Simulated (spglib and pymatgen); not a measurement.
## Zr$_{5}$Si$_{3}$N in P6₃/mcm

Space group P6₃/mcm (No. 193); a = 7.921 Å, b = 7.921 Å, c = 5.614 Å, α = 90.00°, β = 90.00°, γ = 120.00°

| atom | site | symmetry | x | y | z |
|---|---|---|---|---|---|
| Zr | 6g | m2m | 0.2336 | 0.2336 | 0.2500 |
| Zr | 4d | 3.2 | 0.3333 | 0.6667 | 0.0000 |
| Si | 6g | m2m | 0.5946 | 0.5946 | 0.2500 |
| N | 2b | -3.m | 0.0000 | 0.0000 | 0.0000 |

Problem. Generate every atomic position in the conventional cell.

Solution. 18 atoms, in fractional coordinates:

```csv
atom,x,y,z
Zr,0.0000,0.2336,0.7500
Zr,0.0000,0.7664,0.2500
Zr,0.2336,0.0000,0.7500
Zr,0.2336,0.2336,0.2500
Zr,0.7664,0.0000,0.2500
Zr,0.7664,0.7664,0.7500
Zr,0.3333,0.6667,0.0000
Zr,0.3333,0.6667,0.5000
Zr,0.6667,0.3333,0.0000
Zr,0.6667,0.3333,0.5000
Si,0.0000,0.4054,0.2500
Si,0.0000,0.5946,0.7500
Si,0.4054,0.0000,0.2500
Si,0.4054,0.4054,0.7500
Si,0.5946,0.0000,0.7500
Si,0.5946,0.5946,0.2500
N,0.0000,0.0000,0.0000
N,0.0000,0.0000,0.5000
```

Structure: Materials Project mp-1207408, relaxed with DFT. (spglib and pymatgen; tolerance 0.01 Å.)
